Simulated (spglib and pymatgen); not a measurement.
# Pr$_{2}$Mn$_{2}$Se$_{2}$O$_{3}$ structure problem

A powder of Pr2Mn2Se2O3 is tetragonal.

Simulated powder pattern, Ag Kα, λ = 0.560885 Å (kinematic, ideal powder, no thermal factors, no anomalous dispersion; the 18 strongest lines at most, above 1 %, up to 2θ = 30°):

| 2θ (°) | I/Imax (%) |
|---|---|
| 9.22 | 29 |
| 10.91 | 28 |
| 11.42 | 24 |
| 11.43 | 100 |
| 12.84 | 24 |
| 15.46 | 42 |
| 16.91 | 10 |
| 17.07 | 7.4 |
| 17.40 | 20 |
| 18.03 | 11 |
| 19.27 | 48 |
| 20.17 | 13 |
| 21.93 | 15 |
| 22.98 | 16 |
| 24.79 | 17 |
| 27.82 | 8.8 |
| 28.12 | 8.7 |
| 29.35 | 13 |

Question: What lattice and cell parameters give these lines?

Answer: Centring I, a = b = 4.171 Å, c = 19.078 Å, α = β = γ = 90.00°. Lines: 9.22° (103), 10.91° (110), 11.42° (112), 11.43° (105), 12.84° (114), 15.46° (200), 16.91° (0 0 10), 17.07° (109), 17.40° (118), 18.03° (213), 19.27° (215), 20.17° (1 1 10)+(1 0 11), 21.93° (220), 22.98° (2 0 10), 24.79° (305)+(312), 27.82° (2 2 10), 28.12° (318), 29.35° (325). The structure behind the pattern has space group I4/mmm (No. 139); the lines alone need not fix it.

The structure is the DFT-relaxed one (GGA, GGA+U or r2SCAN) of Materials Project entry mp-1078664. By spglib and pymatgen, symprec 0.01 Å.
